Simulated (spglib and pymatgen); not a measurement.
## LiTmSn structure problem

An unreduced description of a crystal follows.

```cif
data_Li8Sn8Tm8
_chemical_formula_sum 'Li8 Sn8 Tm8'
_space_group_name_H-M_alt 'P 1'
_space_group_IT_number 1
_cell_length_a 16.01212
_cell_length_b 11.71597
_cell_length_c 9.24460
_cell_angle_alpha 66.763
_cell_angle_beta 150.000
_cell_angle_gamma 90.000
loop_
_space_group_symop_operation_xyz
  'x, y, z'
loop_
_atom_site_label
_atom_site_type_symbol
_atom_site_fract_x
_atom_site_fract_y
_atom_site_fract_z
_atom_site_occupancy
Li1 Li 0.61984 0.57354 0.42860 1
Li2 Li 0.12051 0.57354 0.42994 1
Li3 Li 0.06521 0.96173 0.15289 1
Li4 Li 0.45362 0.07354 0.92927 1
Li5 Li 0.61984 0.57354 0.92927 1
Li6 Li 0.95295 0.07354 0.42860 1
Li7 Li 0.23188 0.46173 0.15289 1
Li8 Li 0.45362 0.07354 0.42994 1
Sn1 Sn 0.65018 0.04343 0.98949 1
Sn2 Sn 0.01192 0.51503 0.54632 1
Sn3 Sn 0.01192 0.51503 0.04629 1
Sn4 Sn 0.17857 0.01503 0.54627 1
Sn5 Sn 0.51189 0.51503 0.54627 1
Sn6 Sn 0.17857 0.01503 0.04629 1
Sn7 Sn 0.67859 0.01503 0.54632 1
Sn8 Sn 0.48351 0.54343 0.98949 1
Tm1 Tm 0.07086 0.77822 0.51991 1
Tm2 Tm 0.07086 0.77822 0.98634 1
Tm3 Tm 0.60443 0.77822 0.05348 1
Tm4 Tm 0.59324 0.27822 0.05348 1
Tm5 Tm 0.05967 0.27822 0.98634 1
Tm6 Tm 0.59324 0.27822 0.51991 1
Tm7 Tm 0.07624 0.28403 0.50829 1
Tm8 Tm 0.57624 0.78403 0.50829 1
```

Question: Find the space group, the conventional cell and the occupied Wyckoff positions.

Answer: Hexagonal, point group 6mm, Pearson symbol hP24; the primitive cell holds 24 atoms. Sites, in one of the equivalent choices of origin:

Space group P6₃mc (No. 186); a = b = 9.245 Å, c = 7.197 Å, α = β = 90.00°, γ = 120.00°

| atom | site | symmetry | x | y | z |
|---|---|---|---|---|---|
| Li | 6c | .m. | 0.1669 | 0.3338 | 0.2113 |
| Li | 2b | 3m. | 0.6667 | 0.3333 | 0.3232 |
| Tm | 2a | 3m. | 0.0000 | 0.0000 | 0.0009 |
| Tm | 6c | .m. | 0.5112 | 0.0224 | 0.0067 |
| Sn | 6c | .m. | 0.3334 | 0.1667 | 0.2698 |
| Sn | 2b | 3m. | 0.3333 | 0.6667 | 0.2414 |

Structure: Materials Project mp-18189, relaxed with DFT. (spglib and pymatgen; tolerance 0.01 Å.)
